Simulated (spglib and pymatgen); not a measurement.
```cif
data_Be4Cl16K8
_chemical_formula_sum 'K8 Be4 Cl16'
_space_group_name_H-M_alt 'Pnma'
_space_group_IT_number 62
_space_group_name_Hall '-P 2ac 2n'
_cell_length_a 8.76912
_cell_length_b 6.82833
_cell_length_c 12.02198
_cell_angle_alpha 90.000
_cell_angle_beta 90.000
_cell_angle_gamma 90.000
loop_
_space_group_symop_operation_xyz
  'x, y, z'
  '-x, -y, -z'
  '-x+1/2, -y, z+1/2'
  'x+1/2, y, -z+1/2'
  'x+1/2, -y+1/2, -z+1/2'
  '-x+1/2, y+1/2, z+1/2'
  '-x, y+1/2, -z'
  'x, -y+1/2, z'
loop_
_atom_site_label
_atom_site_type_symbol
_atom_site_symmetry_multiplicity
_atom_site_Wyckoff_symbol
_atom_site_fract_x
_atom_site_fract_y
_atom_site_fract_z
_atom_site_occupancy
K1 K 4 c 0.48276 0.25000 0.32241 1
K2 K 4 c 0.13559 0.25000 0.58535 1
Be1 Be 4 c 0.23048 0.25000 0.92226 1
Cl1 Cl 8 d 0.18315 0.50905 0.34708 1
Cl2 Cl 4 c 0.00093 0.25000 0.91382 1
Cl3 Cl 4 c 0.31075 0.25000 0.08171 1
```

How many optical modes are there at Γ, of which symmetry, and which show in IR and Raman spectra?

Point group mmm, 28 atoms in the primitive cell, 84 modes. Γ = 13Ag + 8B1g + 13B2g + 8B3g + 8Au + 13B1u + 8B2u + 13B3u. Acoustic: B1u + B2u + B3u. IR active: 12B1u + 7B2u + 12B3u. Raman active: 13Ag + 8B1g + 13B2g + 8B3g. Silent: 8Au. (Labels as in phonopy's character tables, standard setting.)

The structure is the DFT-relaxed one (GGA, GGA+U or r2SCAN) of Materials Project entry mp-1212143. Analysis: spglib and pymatgen, 0.01 Å.
